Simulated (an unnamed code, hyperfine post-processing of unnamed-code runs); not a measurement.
# From spin density to shift: 17O in Li2VP2O8

A spin-polarised calculation (DFT, PBEsol+U, plane-wave PAW, default files (PAW set soft_2), collinear spin, scalar-relativistic; the unnamed code) with all V moments parallel (S = 0.5 each) puts a spin density ρ↑ − ρ↓ of -0.04572 e/Å³, counted along the moments, at one O nucleus (bonded to 1 V at 1.97 Å). Take g = 2, spin-only moments and Θ = 0 K (a pure Curie law); γ/2π of 17O is -5.7742 MHz/T.

**Task.** Find the contact field, the hyperfine constant and the contact shift at 340 K and 270 K, supposing that the crystal is a paramagnet with these local moments at both.

1. A spin density ρ_s carries a moment density μB ρ_s, and the contact field is B_c = (2μ₀/3) μB ρ_s. For 1 e/Å³ that is 7.769 T, so B_c = -0.3552 T.

2. With H = A S·I summed over the ions, A = γB_c/(2πS) = -5.7742 × −0.3552 / 0.5 = 4.10 MHz.

3. In a field B0 the paramagnet reaches only a fraction of saturation, M/M_sat = g μB (S + 1) B0 / [3 k_B (T − Θ)]. At 340 K this is 1.9756e-03 per tesla, or 1.39 % at 7.05 T.

4. The shift is that fraction of B_c over B0, so B0 drops out: δ = -0.3552 × 1.9756e-03 × 10⁶ = -702 ppm at 340 K.

5. At 270 K it scales by (340 − Θ)/(270 − Θ) = 1.259, to -884 ppm.

6. The sign says that the spin at the nucleus is opposite to the V moments. Over this level and the 2 others of the session's ladder with the same moment and an open gap (any hybrids aside), the field runs from -0.402 to -0.276 T. The valence electrons alone give -0.237 T; the rest is the cores' response, which is the less certain part. Orbital and pseudocontact parts are not included.

Measured cost of this study's runs, whether or not they are used above (unnamed code, PBEsol+U, spin-polarised, Li2VP2O8, 26 atoms, cutoff 420 eV), all on 4 threads of Arm Neoverse V1, shared host:

| run | k-mesh | runs | wall time |
| --- | --- | --- | --- |
| relaxation of atoms and fields at the nuclei | 5×5×2 | 1 | 7.2 min |
| SCF and fields at the nuclei | 6×6×2 | 4 | 1.7 to 3.1 min each |
| SCF and fields at the nuclei (altered settings) | 6×6×2 | 1 | 1.7 min |

[Hosts, paths, dates, database ids (printed as entryN), source tags and the programs' standing remarks are cut or masked in the printed files.]
